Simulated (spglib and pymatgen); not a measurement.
**Cr₃Cu₂SbS₈ structure problem**

A powder of Cr₃Cu₂SbS₈ is trigonal.

Simulated powder pattern, Cu Kα1, λ = 1.54056 Å (kinematic, ideal powder, no thermal factors, no anomalous dispersion; the 18 strongest lines at most, above 1 %, up to 2θ = 90°):

| 2θ (°) | I/Imax (%) |
|---|---|
| 15.32 | 25 |
| 25.23 | 39 |
| 29.00 | 41 |
| 29.44 | 100 |
| 29.65 | 9.4 |
| 35.62 | 60 |
| 43.24 | 9.2 |
| 44.46 | 8.5 |
| 46.43 | 11 |
| 46.86 | 25 |
| 47.15 | 26 |
| 50.72 | 54 |
| 51.80 | 55 |
| 60.47 | 9.4 |
| 64.45 | 9.1 |
| 72.64 | 13 |
| 75.43 | 15 |
| 87.16 | 8.1 |

Q: Index the lines and give the lattice centring and cell parameters.

A: Centring R, a = 7.053 Å, b = 7.053 Å, c = 17.802 Å, α = 90.00°, β = 90.00°, γ = 120.00°. Lines: 15.32° (1 0 -1 1), 25.23° (1 1 -2 0), 29.00° (0 1 -1 5), 29.44° (1 1 -2 3), 29.65° (0 2 -2 1), 35.62° (0 2 -2 4), 43.24° (0 1 -1 8), 44.46° (3 0 -3 0), 46.43° (0 2 -2 7), 46.86° (1 2 -3 5), 47.15° (0 3 -3 3)+(3 0 -3 3), 50.72° (2 0 -2 8), 51.80° (2 2 -4 0), 60.47° (3 1 -4 5), 64.45° (4 0 -4 4), 72.64° (4 1 -5 3)+(1 4 -5 3), 75.43° (0 4 -4 8), 87.16° (2 4 -6 4). The structure behind the pattern has space group R-3m, hexagonal axes (No. 166); the lines alone need not fix it.

The structure is the DFT-relaxed one (GGA, GGA+U or r2SCAN) of Materials Project entry mp-1226326. Worked out with spglib and pymatgen to 0.01 Å.
